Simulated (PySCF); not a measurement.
Precursor series W Cl-CH3. Gas-phase values, no solvent. One relaxed conformer stands for each flexible species; it need not be the lowest.

Quantity: redistribution energy (mixed species minus the weighted end members), in eV.

A: 4 of 6 Cl replaced by CH3: [W(Cl)2(CH3)4]
B: 3 of 6 Cl replaced by CH3: [W(Cl)3(CH3)3]
C: 2 of 6 Cl replaced by CH3: [W(Cl)4(CH3)2]
D: 5 of 6 Cl replaced by CH3: [W(Cl)(CH3)5]
E: 1 of 6 Cl replaced by CH3: [W(Cl)5(CH3)]

Question: Order them by redistribution energy (mixed species minus the weighted end members) (lowest first) at the level PBE-D3(BJ)/def2-TZVP // PBE-D3(BJ)/def2-SVP (PySCF).

Answer: B (-0.304 eV), D (-0.289 eV), A (-0.275 eV), C (-0.149 eV), E (0.069 eV)
